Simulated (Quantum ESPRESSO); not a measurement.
# Er3InN: parallel and opposed starts

Wanted: the moments of Er3InN and the energy of each order that was tried.

Main program and level: Quantum ESPRESSO 7.5; PBE with U = 6 eV on Er f (atomic projectors); plane waves with SSSP 1.3 efficiency PBE potentials, no spin-orbit coupling.

**1. Starting point**

Symmetry: Pm-3m, No. 221, cubic system. Conventional cell: a = 4.737 Å, b = 4.737 Å, c = 4.737 Å, α = 90.00°, β = 90.00°, γ = 90.00°. Nearest to Er lie 2 N at 2.37 Å. Nearest to In lie 12 Er at 3.35 Å. N has 6 Er at 2.37 Å nearest. Farther neighbours and most contacts between anions are not listed.

The cell comes from the Crystallography Open Database.

**2. Run 1, typed as ferro +++**

The signs are those of the starting moments on the seeded atoms, the atoms that are given a moment.

pw.in

```
&CONTROL
  calculation = 'scf'
  prefix = 'pwscf'
  outdir = './tmp'
  pseudo_dir = './pseudo'
  disk_io = 'nowf'
/
&SYSTEM
  ibrav = 0
  celldm(1) = 8
  nat = 5
  ntyp = 3
  ecutwfc = 60
  ecutrho = 480
  nbnd = 58
  occupations = 'smearing'
  smearing = 'mp'
  degauss = 0.01984463
  nspin = 2
  starting_magnetization(1) = 0.1364
  starting_magnetization(2) = 0
  starting_magnetization(3) = 0
/
&ELECTRONS
  conv_thr = 1d-08
  electron_maxstep = 150
  mixing_beta = 0.3
  mixing_ndim = 4
/
ATOMIC_SPECIES
Er    167.2590 Er.paw.z_22.atompaw.wentzcovitch.v1.2.upf
In    114.8180 In.pbe-dn-rrkjus_psl.0.2.2.UPF
N      14.0070 N.pbe-n-radius_5.UPF
CELL_PARAMETERS alat
   1.1188595952378    0.0000000000000    0.0000000000000
   0.0000000000000    1.1188595952378    0.0000000000000
   0.0000000000000    0.0000000000000    1.1188595952378
ATOMIC_POSITIONS crystal
Er      0.5000000000    0.5000000000    0.0000000000
Er      0.0000000000    0.5000000000    0.5000000000
Er      0.5000000000    0.0000000000    0.5000000000
In      0.0000000000    0.0000000000    0.0000000000
N       0.5000000000    0.5000000000    0.5000000000
K_POINTS automatic
6 6 6 0 0 0
HUBBARD {atomic}
U Er-4f 6.0000
```

Started as:

```bash
> OMP_NUM_THREADS=1 mpirun -n 4 pw.x -nk 4 -in pw.in > pw.out
```

The program printed:

```text
Program PWSCF v.7.5 starts

     file Er.paw.z_22.atompaw.wentzcovitch.v1.2.upf: wavefunction(s)  6S 0P 5D 0D 4F 0F renormalized
     file In.pbe-dn-rrkjus_psl.0.2.2.UPF: wavefunction(s)  5S renormalized
     Message from routine setup:
     using ibrav=0 with symmetry is DISCOURAGED, use correct ibrav instead

     K-points division:     npool     =       4
     Subspace diagonalization in iterative solution of the eigenvalue problem:

     G-vector sticks info
     --------------------
     sticks:   dense  smooth     PW     G-vecs:    dense   smooth      PW
     Sum        3061    1533    437               127603    45025    7075

     Using Slab Decomposition

     bravais-lattice index     =            0
     lattice parameter (alat)  =       8.0000  a.u.
     unit-cell volume          =     717.1281 (a.u.)^3
     number of atoms/cell      =            5
     number of atomic types    =            3
     number of electrons       =        84.00
     number of Kohn-Sham states=           58
     kinetic-energy cutoff     =      60.0000  Ry
     charge density cutoff     =     480.0000  Ry
     scf convergence threshold =      1.0E-08
     mixing beta               =       0.3000
     number of iterations used =            4  plain     mixing
     Exchange-correlation= PBE
                           (   1   4   3   4   0   0   0)
     Hubbard projectors: atomic
     Hubbard parameters of DFT+U (Dudarev formulation) in eV:
     U(Er-4f) =  6.0000

     Internal variables: lda_plus_u =T, lda_plus_u_kind = 0

     Internal variables: orbital_resolved =F, hub_pot_fix =F, apply_U = F

     celldm(1)=   8.000000  celldm(2)=   0.000000  celldm(3)=   0.000000
     celldm(4)=   0.000000  celldm(5)=   0.000000  celldm(6)=   0.000000

     crystal axes: (cart. coord. in units of alat)
               a(1) = (   1.118860   0.000000   0.000000 )
               a(2) = (   0.000000   1.118860   0.000000 )
               a(3) = (   0.000000   0.000000   1.118860 )

     reciprocal axes: (cart. coord. in units 2 pi/alat)
               b(1) = (  0.893767  0.000000  0.000000 )
               b(2) = (  0.000000  0.893767  0.000000 )
               b(3) = (  0.000000  0.000000  0.893767 )

     PseudoPot. # 1 for Er read from file:
     Er.paw.z_22.atompaw.wentzcovitch.v1.2.upf
     Pseudo is Projector augmented-wave + core cor, Zval = 22.0
     Generated using ATOMPAW code
     Shape of augmentation charge: BESSEL
     Using radial grid of 1114 points,  8 beta functions with:
                l(1) =   0
                l(2) =   0
                l(3) =   1
                l(4) =   1
                l(5) =   2
                l(6) =   2
                l(7) =   3
                l(8) =   3
     Q(r) pseudized with 0 coefficients

     PseudoPot. # 2 for In read from file:
     In.pbe-dn-rrkjus_psl.0.2.2.UPF
     Pseudo is Ultrasoft + core correction, Zval = 13.0
     Generated using "atomic" code by A. Dal Corso  v.5.0.99 svn rev. 10869
     Using radial grid of 1241 points,  6 beta functions with:
                l(1) =   0
                l(2) =   0
                l(3) =   1
                l(4) =   1
                l(5) =   2
                l(6) =   2
     Q(r) pseudized with 0 coefficients

     PseudoPot. # 3 for N  read from file:
     N.pbe-n-radius_5.UPF
     Pseudo is Ultrasoft + core correction, Zval =  5.0
     Generated using "atomic" code by A. Dal Corso  v.5.1
     Using radial grid of 1085 points,  4 beta functions with:
                l(1) =   0
                l(2) =   0
                l(3) =   1
                l(4) =   1
     Q(r) pseudized with 0 coefficients

     atomic species   valence    mass     pseudopotential
     Er               22.00   167.25900     Er( 1.00)
     In               13.00   114.81800     In( 1.00)
     N                 5.00    14.00700     N ( 1.00)

     Starting magnetic structure
     atomic species   magnetization
     Er              0.136
     In              0.000
     N               0.000

     48 Sym. Ops., with inversion, found

   Cartesian axes

     site n.     atom                  positions (alat units)
         1        Er     tau(   1) = (   0.5594298   0.5594298   0.0000000  )
         2        Er     tau(   2) = (   0.0000000   0.5594298   0.5594298  )
         3        Er     tau(   3) = (   0.5594298   0.0000000   0.5594298  )
         4        In     tau(   4) = (   0.0000000   0.0000000   0.0000000  )
         5        N      tau(   5) = (   0.5594298   0.5594298   0.5594298  )

     number of k points=    20  Methfessel-Paxton smearing, width (Ry)=  0.0198
                       cart. coord. in units 2pi/alat
        k(    1) = (   0.0000000   0.0000000   0.0000000), wk =   0.0046296
        k(    2) = (   0.0000000   0.0000000   0.1489612), wk =   0.0277778
        k(    3) = (   0.0000000   0.0000000   0.2979224), wk =   0.0277778
        k(    4) = (   0.0000000   0.0000000  -0.4468836), wk =   0.0138889
        k(    5) = (   0.0000000   0.1489612   0.1489612), wk =   0.0555556
        [... 15 further k-points ...]

     Dense  grid:   127603 G-vectors     FFT dimensions: (  64,  64,  64)

     Smooth grid:    45025 G-vectors     FFT dimensions: (  45,  45,  45)

     Generating pointlists ...
     new r_m :   0.2308 (alat units)  1.8461 (a.u.) for type    1
     new r_m :   0.3264 (alat units)  2.6108 (a.u.) for type    2
     new r_m :   0.2308 (alat units)  1.8461 (a.u.) for type    3

     Initial potential from superposition of free atoms

     starting charge      83.9837, renormalised to      84.0000

     STARTING HUBBARD OCCUPATIONS:

     =================== HUBBARD OCCUPATIONS ===================
     ------------------------ ATOM    1 ------------------------
     Tr[ns(  1)] (up, down, total) =   7.00000  4.00000 11.00000
     Atomic magnetic moment for atom   1 =   3.00000
     [... lines left out ...]
     ------------------------ ATOM    2 ------------------------
     Tr[ns(  2)] (up, down, total) =   7.00000  4.00000 11.00000
     Atomic magnetic moment for atom   2 =   3.00000
     [... lines left out ...]
     ------------------------ ATOM    3 ------------------------
     Tr[ns(  3)] (up, down, total) =   7.00000  4.00000 11.00000
     Atomic magnetic moment for atom   3 =   3.00000
     [... lines left out ...]
     Number of occupied Hubbard levels =   33.0000

     Atomic wfc used for Hubbard projectors are NOT orthogonalized

     Starting wfcs are  109 randomized atomic wfcs
     Checking if some PAW data can be deallocated...

     Self-consistent Calculation

     iteration #  1     ecut=    60.00 Ry     beta= 0.30
     Davidson diagonalization with overlap
     ethr =  1.00E-02,  avg # of iterations =  2.3

     =================== HUBBARD OCCUPATIONS ===================
     ------------------------ ATOM    1 ------------------------
     Tr[ns(  1)] (up, down, total) =   6.99831  6.28094 13.27926
     Atomic magnetic moment for atom   1 =   0.71737
     [... lines left out ...]
     ------------------------ ATOM    2 ------------------------
     Tr[ns(  2)] (up, down, total) =   6.99831  6.28094 13.27926
     Atomic magnetic moment for atom   2 =   0.71737
     [... lines left out ...]
     ------------------------ ATOM    3 ------------------------
     Tr[ns(  3)] (up, down, total) =   6.99831  6.28094 13.27926
     Atomic magnetic moment for atom   3 =   0.71737
     [... lines left out ...]
     Number of occupied Hubbard levels =   39.8378

     total energy              =   -2817.49391039 Ry
     estimated scf accuracy    <       8.21757799 Ry

     total magnetization       =     2.21 Bohr mag/cell
     absolute magnetization    =     2.33 Bohr mag/cell

     iteration #  2     ecut=    60.00 Ry     beta= 0.30
     Davidson diagonalization with overlap
     ethr =  9.78E-03,  avg # of iterations =  3.8

     total energy              =   -2814.68386259 Ry
     estimated scf accuracy    <      72.55448900 Ry

     total magnetization       =    15.51 Bohr mag/cell
     absolute magnetization    =    15.81 Bohr mag/cell

     iteration #  3     ecut=    60.00 Ry     beta= 0.30
     Davidson diagonalization with overlap
     ethr =  9.78E-03,  avg # of iterations =  2.4

     total energy              =   -2821.72466264 Ry
     estimated scf accuracy    <       1.27876260 Ry

     total magnetization       =     5.65 Bohr mag/cell
     absolute magnetization    =     5.65 Bohr mag/cell

     [... further iterations left out ...]

     iteration # 50     ecut=    60.00 Ry     beta= 0.30
     Davidson diagonalization with overlap
     ethr =  4.56E-10,  avg # of iterations =  2.6

     total energy              =   -2822.43473074 Ry
     estimated scf accuracy    <       0.00000010 Ry

     total magnetization       =     8.05 Bohr mag/cell
     absolute magnetization    =     8.09 Bohr mag/cell

     iteration # 51     ecut=    60.00 Ry     beta= 0.30
     Davidson diagonalization with overlap
     ethr =  1.23E-10,  avg # of iterations =  3.4

     total energy              =   -2822.43473076 Ry
     estimated scf accuracy    <       0.00000005 Ry

     total magnetization       =     8.05 Bohr mag/cell
     absolute magnetization    =     8.09 Bohr mag/cell

     iteration # 52     ecut=    60.00 Ry     beta= 0.30
     Davidson diagonalization with overlap
     ethr =  6.04E-11,  avg # of iterations =  2.8

     total energy              =   -2822.43473077 Ry
     estimated scf accuracy    <       0.00000002 Ry

     total magnetization       =     8.05 Bohr mag/cell
     absolute magnetization    =     8.09 Bohr mag/cell

     iteration # 53     ecut=    60.00 Ry     beta= 0.30
     Davidson diagonalization with overlap
     ethr =  2.58E-11,  avg # of iterations =  2.9

     Magnetic moment per site  (integrated on atomic sphere of radius R)
     atom   1 (R=0.231)  charge= 18.5345  magn=  2.6175
     atom   2 (R=0.231)  charge= 18.5345  magn=  2.6175
     atom   3 (R=0.231)  charge= 18.5345  magn=  2.6175
     atom   4 (R=0.326)  charge= 12.1925  magn= -0.0094
     atom   5 (R=0.231)  charge=  5.1869  magn= -0.0026

     End of self-consistent calculation

     =================== HUBBARD OCCUPATIONS ===================
     ------------------------ ATOM    1 ------------------------
     Tr[ns(  1)] (up, down, total) =   6.99407  4.39547 11.38954
     Atomic magnetic moment for atom   1 =   2.59860
     [... lines left out ...]
     ------------------------ ATOM    2 ------------------------
     Tr[ns(  2)] (up, down, total) =   6.99407  4.39547 11.38954
     Atomic magnetic moment for atom   2 =   2.59860
     [... lines left out ...]
     ------------------------ ATOM    3 ------------------------
     Tr[ns(  3)] (up, down, total) =   6.99407  4.39547 11.38954
     Atomic magnetic moment for atom   3 =   2.59860
     [... lines left out ...]
     Number of occupied Hubbard levels =   34.1686

     [... lines left out ...]
     the Fermi energy is    14.4736 ev

!    total energy              =   -2822.43473078 Ry
     estimated scf accuracy    <          3.1E-09 Ry
     smearing contrib. (-TS)   =      -0.02048189 Ry
     internal energy E=F+TS    =   -2822.41424889 Ry

     The total energy is F=E-TS. E is the sum of the following terms:
     one-electron contribution =    -771.39807174 Ry
     hartree contribution      =     406.16592525 Ry
     xc contribution           =    -152.63204624 Ry
     ewald contribution        =    -841.14755734 Ry
     Hubbard energy            =       0.50135910 Ry
     one-center paw contrib.   =   -1463.90385793 Ry

     total magnetization       =     8.05 Bohr mag/cell
     absolute magnetization    =     8.09 Bohr mag/cell

     convergence has been achieved in  53 iterations

=------------------------------------------------------------------------------=
   JOB DONE.
=------------------------------------------------------------------------------=
```

Wall time 4.8 min (4 MPI ranks of Intel Xeon 6975P-C (Granite Rapids), shared host); peak memory 2 GiB.

Spin moment in the atom's sphere by atom:

| atom | spin moment in the atom's sphere (μB) |
| --- | --- |
| Er1 | 2.62 |
| Er2 | 2.62 |
| Er3 | 2.62 |
| In4 | -0.01 |
| N5 | 0.00 |

Numbers from this step:

| Quantity | Value |
| --- | --- |
| smearing term TS | 0.2787 eV |
| magnetization | 8.049 μB |
| absolute magnetization | 8.091 μB |
| final state | ferromagnetic |

[end of part 1 of 3]

[Logs and program files are shortened in this print: banners, set-up blocks, solver, clock and traceback lines can be left out without a mark of their own.]

[Logs are printed without paths, hosts, clocks, repeated set-up lines and the standing remarks that a program may print on its own settings, such as how far it seeks lower states.]

[Hosts, paths, dates, database ids (printed as entryN), source tags and the programs' standing remarks are cut or masked in the printed files.]

[Where a cell is said to come from a database of computed structures, the database is the Materials Project.]
